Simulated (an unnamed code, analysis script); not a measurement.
# Easy axis and orbital moments of EuMg2Bi2, part 2 of 2

Which way do the moments of EuMg2Bi2 point, and how firm is the answer?

unnamed code; PBE, PAW set soft_1.

So far, largest orbital moment of the d or f shell (μB): step 6 (moments along [001], mesh 7×7×4) 0.128; step 7 (direction [100]) 0.129.

In doubt: warnings of the run leave room for a lower electronic state (analysis script), so energies may not be the lowest and differences between runs may mislead.

### 8. Moments along [120], mesh 7×7×4

Level of this step: unnamed-code DFT on spinors with self-consistent spin-orbit coupling, moments typed along an axis; PBE, PAW set soft_1; PAW set soft_1 (unnamed code).

File input.yaml:

```yaml
crystal:
  lattice:
    - [4.7716, 0.0, 0.0]
    - [-2.3858, 4.1323268167, 0.0]
    - [0.0, 0.0, 7.8365]
  atoms:
    - { symbol: Eu, position: [0.0, 0.0, 0.0], spin: 6.89, spin_axis: [0.0, 1.0, 0.0] }
    - { symbol: Mg, position: [0.6666666667, 0.3333333333, 0.6276] }
    - { symbol: Mg, position: [0.3333333333, 0.6666666667, 0.3724] }
    - { symbol: Bi, position: [0.6666666667, 0.3333333333, 0.24992] }
    - { symbol: Bi, position: [0.3333333333, 0.6666666667, 0.75008] }
kpoints:
  mp_grid: { grid: [7, 7, 4] }
hamiltonian:
  xc: pbe
  pseudopotentials: { kind: paw_fr, paw: { folder: soft_1 } }
scf:
  occupations: { method: fermi_dirac, width: 0.05 }
  max_iter: 120
  convergence: { dr2_threshold: 1.0e-08 }
  lower_state_search: "off"
basis:
  ecutwfc: 420.0
magnetization:
  noncollinear: true
  spin_orbit: true
output:
  hubbard: { sites: [{ species: Eu, l: f }] }
```

Command:

```bash
dft run input.yaml --threads 16 --pin off --max-ram 92160MiB --backend cuda --events-out ev --progress --plain --runs-dir out --max-vram 78GiB
```

Numbers of over 12 decimals in the logs are rounded to 6 here.

What it wrote:

```text
[...]
Crystal: 5 atoms, lattice volume = 154.519 Å³
Basis set: ecut = 420 eV, 3009 PW (Γ)
Bands: 82, of which v1, the nominal top of the filled ones, is band 67 counted from 1 (66 counted from 0)
Symmetry: 2 space group operations + 2 with time reversal
[...]
k-points: 60 of 196 (time reversal used)
Projection manifold: j_resolved (fully-relativistic pseudo-atomic orbitals)
[...]
site 4: m = (-0.0000, -0.0216, -0.0000) μB, |m| = 0.0216 μB  (R = 1.20 Å)
Free energy (F): -37508.961404 eV
[...]
Internal energy: -37508.947054 eV  (E = F + TS)
E sigma→0 (E₀):  -37508.954229 eV
Entropy (-TS):   -0.014349 eV (-2.870 meV/atom)
Fermi energy:    8.962429 eV
[...]
--- Band table (eV; the first three rows and the last of 60) ---
[...]
--- Occupation matrices: 1 shell (Löwdin-built; ε = 2.00e-2, provisional) ---
  Eu0 f_4F: site group D3d (-3m)
[...]
[key lines of the parts left out:]
SCF converged after 19 iterations
```

The job ended after 5 s (1 × NVIDIA GB200 with 16 threads of Arm Neoverse V2, shared host; peak memory 1.7 GiB; 36 s of CPU time).

It ends ferromagnetic, with 6.83 μB on the largest site, -0.561 meV from the first direction. The orbital moment of Eu no. 1 has a size of 0.13 μB.

### 9. Moments along [001], mesh 9×9×5

The anisotropy is a small difference of large sums over k, so the mesh is changed to 9×9×5.

input.yaml: that of step 8 with these lines changed.

```diff
@@ -6,3 +6,3 @@
   atoms:
-    - { symbol: Eu, position: [0.0, 0.0, 0.0], spin: 6.89, spin_axis: [0.0, 1.0, 0.0] }
+    - { symbol: Eu, position: [0.0, 0.0, 0.0], spin: 6.89, spin_axis: [0.0, 0.0, 1.0] }
     - { symbol: Mg, position: [0.6666666667, 0.3333333333, 0.6276] }
@@ -12,3 +12,3 @@
 kpoints:
-  mp_grid: { grid: [7, 7, 4] }
+  mp_grid: { grid: [9, 9, 5] }
 hamiltonian:
```

What it wrote:

```text
[...]
Crystal: 5 atoms, lattice volume = 154.519 Å³
Basis set: ecut = 420 eV, 3009 PW (Γ)
Bands: 82, of which v1, the nominal top of the filled ones, is band 67 counted from 1 (66 counted from 0)
Symmetry: 6 space group operations + 6 with time reversal
[...]
k-points: 50 of 405 (time reversal used)
Projection manifold: j_resolved (fully-relativistic pseudo-atomic orbitals)
[...]
site 4: m = (+0.0000, -0.0000, -0.0217) μB, |m| = 0.0217 μB  (R = 1.20 Å)
Free energy (F): -37508.964271 eV
[...]
Internal energy: -37508.951268 eV  (E = F + TS)
E sigma→0 (E₀):  -37508.957770 eV
Entropy (-TS):   -0.013003 eV (-2.601 meV/atom)
Fermi energy:    8.987928 eV
[...]
--- Band table (eV; the first three rows and the last of 50) ---
[...]
--- Occupation matrices: 1 shell (Löwdin-built; ε = 2.00e-2, provisional) ---
  Eu0 f_4F: site group D3d (-3m)
[...]
[key lines of the parts left out:]
SCF converged after 17 iterations
```

It took 4.6 s on 1 × NVIDIA GB200 with 16 threads; peak memory 1.7 GiB; 34 s of CPU time.

It ends ferromagnetic, with 6.84 μB on the largest site. The orbital moment of Eu no. 1 has a size of 0.12 μB.

### 10. Force theorem on 9×9×5

The force theorem adds spin–orbit coupling to the states of one collinear run, with charge and longitudinal magnetisation frozen, and gives all directions at once.

File input.yaml:

```yaml
crystal:
  lattice:
    - [4.7716, 0.0, 0.0]
    - [-2.3858, 4.1323268167, 0.0]
    - [0.0, 0.0, 7.8365]
  atoms:
    - { symbol: Eu, position: [0.0, 0.0, 0.0], spin: 6.89 }
    - { symbol: Mg, position: [0.6666666667, 0.3333333333, 0.6276] }
    - { symbol: Mg, position: [0.3333333333, 0.6666666667, 0.3724] }
    - { symbol: Bi, position: [0.6666666667, 0.3333333333, 0.24992] }
    - { symbol: Bi, position: [0.3333333333, 0.6666666667, 0.75008] }
magnetization:
  spin_polarized: true
kpoints:
  mp_grid: { grid: [9, 9, 5] }
hamiltonian:
  xc: pbe
  pseudopotentials: { kind: paw, paw: { folder: soft_1 } }
scf:
  occupations: { method: fermi_dirac, width: 0.05 }
  max_iter: 120
  convergence: { dr2_threshold: 1.0e-08 }
  lower_state_search: "off"
basis:
  ecutwfc: 420.0
output:
  eigenstates:
    nscf_kmesh: { grid: [9, 9, 5] }
    top_band: c71
    magnetocrystalline_anisotropy:
      directions:
        - [0.0, 0.0, 1.0]
        - [1.0, 0.0, 0.0]
        - [0.0, 1.0, 0.0]
        - [0.707107, 0.0, 0.707107]
checkpoint:
  read: start
```

What it wrote:

```text
[...]
GPU FFT provider: cuFFT
GPU libraries: cuBLAS 13.8.1, cuFFT 12.4.0, cuSOLVER 12.3.2
[...]
Crystal: 5 atoms, lattice volume = 154.519 Å³
Basis set: ecut = 420 eV, 3009 PW (Γ)
Bands: 45, of which v1, the nominal top of the filled ones, is band 34 counted from 1 (33 counted from 0)
Symmetry: 12 space group operations
[...]
k-points: 50 of 405
[...]
GPU buffer pool allocated for 55296 grid points (all kernels)
[...]
SCF iter   1: F=—  HF=-37415.844806 eV  |F-HF|=—  |Δ(HF+E_count)|=         —  Δρ=1.99e-6 (↑1.99e-6 ↓6.16e-7)  dr2=9.43e-9  dr2_m=1.54e-9  M=6.998 μB ∫|m|=7.187 μB  β_m=0.30  ethr=1.71e-7  ⟨swp⟩=3.2  Hψ=33086  notcnv=0
eigensolver tolerance schedule: the retry pair's looser diagonalisation over-reported the residual by 12168.07 of it (diagonalisation noise at 2.05 of the residual, at the tolerance the schedule requests for it); recorded, not acted on — ethr = c·dr2/N_el stays at c = 1.0e-1
[...]
SCF iter   2: F=—  HF=-37415.845096 eV  |F-HF|=—  |Δ(HF+E_count)|=   2.90e-4  Δρ=4.79e-7 (↑4.79e-7 ↓4.77e-7)  dr2=3.90e-9  dr2_m=1.79e-11  M=6.998 μB ∫|m|=7.187 μB  β_m=0.35  ethr=1.41e-11  ⟨swp⟩=7.3  Hψ=19999  notcnv=0
SCF iter   3: F=-37415.845096 eV  HF=-37415.845096 eV  |F-HF|=8.59e-10  |Δ(HF+E_count)|=  5.82e-11  Δρ=7.30e-7 (↑7.30e-7 ↓4.00e-7)  dr2=3.45e-9  dr2_m=1.26e-10  M=6.998 μB ∫|m|=7.187 μB  ethr=5.82e-12  ⟨swp⟩=1.4  Hψ=9639  notcnv=0
SCF 1 converged in 3 iterations: F = -37415.845096 eV  dr2 = 3.45e-9
[...]
NSCF: frozen V_eff on 50 k-points
Magnetocrystalline anisotropy: 0 of 50 k-points coupled
Magnetocrystalline anisotropy: 50 of 50 k-points coupled
SCF converged after 3 iterations
Magnetization: 6.9976 μB (36.9988 up, 30.0012 down)
Absolute magnetization: 7.1903 μB (∫|ρ↑−ρ↓|, with the PAW one-centre terms)
[...]
Per-site moments (μB) at R_I (Å): [(6.886729, 1.394293), (-0.00525996, 1.203386), (-0.00525996, 1.203386), (-0.021731, 1.203386), (-0.021731, 1.203386)]
Free energy (F): -37415.845096 eV
[...]
Internal energy: -37415.835615 eV  (E = F + TS)
E sigma→0 (E₀):  -37415.840356 eV
Entropy (-TS):   -0.009481 eV (-1.896 meV/atom)
Fermi energy:    8.917129 eV
[...]
--- Band table (eV; the first three rows and the last of 100) ---
  k-point 0 ↑: bands = [... 30 lower, 8.5212, 8.5815, 8.5815, 8.6214, 8.7622, 8.9081, 8.9528, 8.9528, ... 7 higher]
  k-point 1 ↑: bands = [... 30 lower, 8.5049, 8.5825, 8.5825, 8.6200, 8.6214, 8.8739, 8.8739, 9.3330, ... 7 higher]
  k-point 2 ↑: bands = [... 30 lower, 8.5233, 8.5840, 8.5840, 8.6207, 8.6214, 8.7839, 8.7839, 9.2257, ... 7 higher]
  k-point 49 ↓: bands = [... 30 lower, 10.2727, 10.2727, 11.3012, 11.8816, 12.5518, 12.5518, 12.7879, 12.7879, ... 7 higher]
```

Wall time 10 s (1 × NVIDIA GB200 with 16 threads); peak memory 1.3 GiB; 1.9 min of CPU time.

magnetocrystalline_anisotropy.tsv:

```text
# direction_x	direction_y	direction_z	energy_mev	energy_tetrahedra_mev	beyond_first_order_mev	atom_0_mev	atom_1_mev	atom_2_mev	atom_3_mev	atom_4_mev	orbital_0_along_direction_mub	orbital_1_along_direction_mub	orbital_2_along_direction_mub	orbital_3_along_direction_mub	orbital_4_along_direction_mub
# format = dft-magnetocrystalline-anisotropy/3
# nscf_kmesh_grid = 9 9 5
# nscf_kmesh_shift = 0 0 0
# n_bands = 105
# occupation_method = fermi_dirac
# smearing_width_ev = 0.05
# xc_rung = gga
# a1_ang = 4.7716 0 0
# a2_ang = -2.3858 4.13233 0
# a3_ang = 0 0 7.8365
# atom = 0 Eu 0 0 0
# atom = 1 Mg 0.666667 0.333333 0.6276
# atom = 2 Mg 0.333333 0.666667 0.3724
# atom = 3 Bi 0.666667 0.333333 0.24992
# atom = 4 Bi 0.333333 0.666667 0.75008
# kernel_functional = own
# kernel_scale = 1.01751
# goldstone_residual = 0.0324241
# bands_end_over_fermi_ev = 25.659
# easy_direction_run = 2
# easy_direction_tetrahedra = 2
0	0	1	0	0	0.0410571	0	0	0	0	0	-0.17868	0.000336504	0.000336504	-0.000776676	-0.000776676
1	0	0	-0.471284	-0.537103	0.040862	-0.141307	-0.000248253	-0.000248253	-0.105454	-0.105454	-0.179629	0.000576347	0.000576347	-0.00113692	-0.00113692
0	1	0	-0.482388	-0.587648	0.0412389	-0.16297	-0.000245124	-0.000245124	-0.104895	-0.104895	-0.180001	0.000577213	0.000577213	-0.00113711	-0.00113711
0.707107	0	0.707107	-0.215624	-0.347412	0.041827	-0.0898056	-9.1484e-05	-9.1484e-05	-0.0101317	-0.0101317	-0.179739	0.000441573	0.000441573	-0.000958901	-0.000958901
```

### 11. Moments along [001], mesh 12×12×7

The anisotropy is a small difference of large sums over k, so the mesh is changed to 12×12×7.

File input.yaml:

```yaml
crystal:
  lattice:
    - [4.7716, 0.0, 0.0]
    - [-2.3858, 4.1323268167, 0.0]
    - [0.0, 0.0, 7.8365]
  atoms:
    - { symbol: Eu, position: [0.0, 0.0, 0.0], spin: 6.89, spin_axis: [0.0, 0.0, 1.0] }
    - { symbol: Mg, position: [0.6666666667, 0.3333333333, 0.6276] }
    - { symbol: Mg, position: [0.3333333333, 0.6666666667, 0.3724] }
    - { symbol: Bi, position: [0.6666666667, 0.3333333333, 0.24992] }
    - { symbol: Bi, position: [0.3333333333, 0.6666666667, 0.75008] }
kpoints:
  mp_grid: { grid: [12, 12, 7] }
hamiltonian:
  xc: pbe
  pseudopotentials: { kind: paw_fr, paw: { folder: soft_1 } }
scf:
  occupations: { method: fermi_dirac, width: 0.05 }
  max_iter: 120
  convergence: { dr2_threshold: 1.0e-08 }
  lower_state_search: "off"
basis:
  ecutwfc: 420.0
magnetization:
  noncollinear: true
  spin_orbit: true
output:
  hubbard: { sites: [{ species: Eu, l: f }] }
```

What it wrote:

```text
[...]
Crystal: 5 atoms, lattice volume = 154.519 Å³
Basis set: ecut = 420 eV, 3009 PW (Γ)
Bands: 82, of which v1, the nominal top of the filled ones, is band 67 counted from 1 (66 counted from 0)
Symmetry: 6 space group operations + 6 with time reversal
[...]
k-points: 112 of 1008 (time reversal used)
[...]
Free energy (F): -37508.964570 eV
[...]
Internal energy: -37508.952892 eV  (E = F + TS)
E sigma→0 (E₀):  -37508.958731 eV
Entropy (-TS):   -0.011678 eV (-2.336 meV/atom)
Fermi energy:    9.008871 eV
[...]
--- Band table (eV; the first three rows and the last of 112) ---
[...]
--- Occupation matrices: 1 shell (Löwdin-built; ε = 2.00e-2, provisional) ---
  Eu0 f_4F: site group D3d (-3m)
[...]
[key lines of the parts left out:]
SCF converged after 18 iterations
Magnetization: |M| = 6.9665 μB,  M = (+0.0000, +0.0000, +6.9665) μB
```

Run time: 7.3 s. Hardware: 1 × NVIDIA GB200 with 16 threads; peak memory 2 GiB.

It ends ferromagnetic, with 6.84 μB on the largest site. The orbital moment of Eu no. 1 has a size of 0.11 μB.

For the largest orbital moment of the d or f shell, step 6 gave 0.128 μB; this run, with k-mesh 12×12×7, gives 0.108 μB (-15 %).

### 12. Moments along [001], mesh 16×16×9

The anisotropy is a small difference of large sums over k, so the mesh is changed to 16×16×9.

input.yaml: that of step 11 with these lines changed.

```diff
@@ -12,3 +12,3 @@
 kpoints:
-  mp_grid: { grid: [12, 12, 7] }
+  mp_grid: { grid: [16, 16, 9] }
 hamiltonian:
```

What it wrote:

```text
[...]
Crystal: 5 atoms, lattice volume = 154.519 Å³
Basis set: ecut = 420 eV, 3009 PW (Γ)
Bands: 82, of which v1, the nominal top of the filled ones, is band 67 counted from 1 (66 counted from 0)
Symmetry: 6 space group operations + 6 with time reversal
[...]
k-points: 234 of 2304 (time reversal used)
Projection manifold: j_resolved (fully-relativistic pseudo-atomic orbitals)
[...]
site 4: m = (+0.0000, +0.0000, -0.0214) μB, |m| = 0.0214 μB  (R = 1.20 Å)
Free energy (F): -37508.964117 eV
[...]
Internal energy: -37508.952251 eV  (E = F + TS)
E sigma→0 (E₀):  -37508.958184 eV
Entropy (-TS):   -0.011867 eV (-2.373 meV/atom)
Fermi energy:    9.014194 eV
[...]
--- Band table (eV; the first three rows and the last of 234) ---
[...]
--- Occupation matrices: 1 shell (Löwdin-built; ε = 2.00e-2, provisional) ---
  Eu0 f_4F: site group D3d (-3m)
[...]
[key lines of the parts left out:]
SCF converged after 19 iterations
```

The job ended after 16 s (1 × NVIDIA GB200 with 16 threads; peak memory 3 GiB).

It ends ferromagnetic, with 6.84 μB on the largest site. The orbital moment of Eu no. 1 has a size of 0.11 μB.

The spin–orbit runs not shown (10) differ from those above in the direction alone.

### 13. The ladder

Moments typed 45 degrees from [001] turned away from that direction in at least one run, so that direction is left out.

Directions (Cartesian, up to a sign that does not matter): [001] = (0, 0, 1); [100] = (1, 0, 0); [120] = (0, 1, 0).

Energies by direction:

```csv
method,basis,mesh,smearing (eV),E [001] (meV/cell),E [100] (meV/cell),E [120] (meV/cell),cost of the runs that converged (minutes on one GPU)
self-consistent,PAW set soft_1,7x7x4,0.05,0,-0.5575,-0.5613,0.4985
self-consistent,PAW set soft_1,9x9x5,0.05,0,-0.4761,-0.4797,0.6257
force theorem,PAW set soft_1,9x9x5,0.05,0,-0.4713,-0.4824,0.1693
self-consistent,PAW set soft_1,12x12x7,0.05,0,-0.435,-0.4381,1.551
self-consistent,PAW set soft_1,16x16x9,0.05,0,-0.4314,-0.4348,3.184
```

Atoms are numbered from 1 in the order of the input (the log counts from 0); those that repeat these sizes, with either sign, are left out. Spin and orbital moments of the d and f shells:

```csv
method,basis,mesh,direction,atom,shell spin along it (μB),orbital moment along it (μB)
self-consistent,PAW set soft_1,7x7x4,[001],Eu no. 1,6.834,-0.1277
self-consistent,PAW set soft_1,7x7x4,[100],Eu no. 1,6.834,-0.1291
self-consistent,PAW set soft_1,7x7x4,[120],Eu no. 1,6.834,-0.1292
self-consistent,PAW set soft_1,9x9x5,[001],Eu no. 1,6.838,-0.1165
self-consistent,PAW set soft_1,9x9x5,[100],Eu no. 1,6.838,-0.117
self-consistent,PAW set soft_1,9x9x5,[120],Eu no. 1,6.838,-0.1171
self-consistent,PAW set soft_1,12x12x7,[001],Eu no. 1,6.841,-0.1079
self-consistent,PAW set soft_1,12x12x7,[100],Eu no. 1,6.841,-0.1075
self-consistent,PAW set soft_1,12x12x7,[120],Eu no. 1,6.841,-0.1076
self-consistent,PAW set soft_1,16x16x9,[001],Eu no. 1,6.842,-0.1061
self-consistent,PAW set soft_1,16x16x9,[100],Eu no. 1,6.841,-0.1059
self-consistent,PAW set soft_1,16x16x9,[120],Eu no. 1,6.841,-0.106
```

### 14. What came out

```yaml
easy_direction_among_those_tried_spin_orbit_part: [120]
hardest_less_easiest_direction_mesh_16x16x9: 0.435 meV a cell of 5 atoms
orbital_moment_of_eu_no_1_along_its_axis_moments_120: -0.106 μB
```

What this shows: The easy direction among those tried is [120], by 0.435 meV a cell against the hardest one tried, on the mesh 16x16x9. All levels agree on the spin–orbit part's easy direction. E([100]) − E([001]) runs from -0.557 to -0.431 meV over the levels, while their cost spans 0.17 to 3.2 minutes on one GPU. The size of the anisotropy is not settled between the levels. These are free energies at a smearing of 0.05 eV; extrapolated to zero smearing, E([001]) − E([120]) on the finest mesh is 0.512 meV in place of 0.435. On Eu no. 1 the orbital moment's part along the typed axis, for moments [120], is opposed to the spin, 1.5 % of it. Only a few collinear orders of small cells were compared at the start, and the real order can be another. Magnetic dipole terms are not in these energies. Point dipoles of the size of the site spins, for a spherical sample, add -0.089 meV for «[100]» and -0.089 meV for «[120]» against «[001]», which leaves the lowest direction as it is. Energies are free energies at a smearing of 0.05 eV, and with partly filled levels differences shift, at times strongly, as the smearing goes to zero. In doubt: the program's search for lower states was switched off, so a lower magnetic state than those reached may exist.

[Logs and program files are shortened in this print: banners, set-up blocks, solver, clock and traceback lines can be left out without a mark of their own.]

[Logs are printed without paths, hosts, clocks, repeated set-up lines and the standing remarks that a program may print on its own settings, such as how far it seeks lower states.]

[Hosts, paths, dates, database ids (printed as entryN), source tags and the programs' standing remarks are cut or masked in the printed files.]
